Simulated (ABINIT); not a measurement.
## A short convergence ladder for NaF (I4mm, 2 atoms in the cell)

```yaml
crystal:
  lattice:
    - [0.00000, 2.32194, 2.32194]
    - [2.32194, 0.00000, 2.32194]
    - [2.32194, 2.32194, 0.00000]
  atoms:
    - { symbol: Na, position: [0.01077, 0.01077, 0.98923] }
    - { symbol: F, position: [0.50000, 0.50000, 0.50000] }
```

Base method: PBE, PAW (JTH v2.0 PBE PAW) (plane waves; ABINIT).

Base settings: pseudos = [Na.GGA_PBE-JTH.xml, F.GGA_PBE-JTH.xml]; ecut = 30 Ha; pawecutdg = 60 Ha; pawxcdev = 0; ixc = 11; occopt = 3; tsmear = 0.00036749 Ha; ngkpt = 4 4 4; nshiftk = 1; shiftk = 0 0 0.

**The width of Fermi-Dirac smearing**

The mesh stays at the base's, so the ladder's end is converged at best in this setting alone.

```tsv
tsmear	free energy less the last step's (meV/atom)	pressure (GPa)
0.0367493 Ha	-25.10	2.42
0.0183747 Ha	-0.28	1.35
0.00734986 Ha	0.00	1.33
0.00367493 Ha	0.00	1.33
0.00073499 Ha	0.00	1.33
```

Widest tsmear that holds the pressure within 0.1 GPa of the last step, with all finer ones: 0.0183747 Ha; the step before is off by 1.1 GPa.

Widest tsmear that holds the free energy within 5 meV/atom of the last step, with all finer ones: 0.0183747 Ha; the step before is off by 25 meV/atom.

On the base run: the starting cell has typed, rounded lattice constants, without a prior relaxation at this level. Its lattice was rescaled by up to half a per cent. One atom was moved a little off its site on purpose.
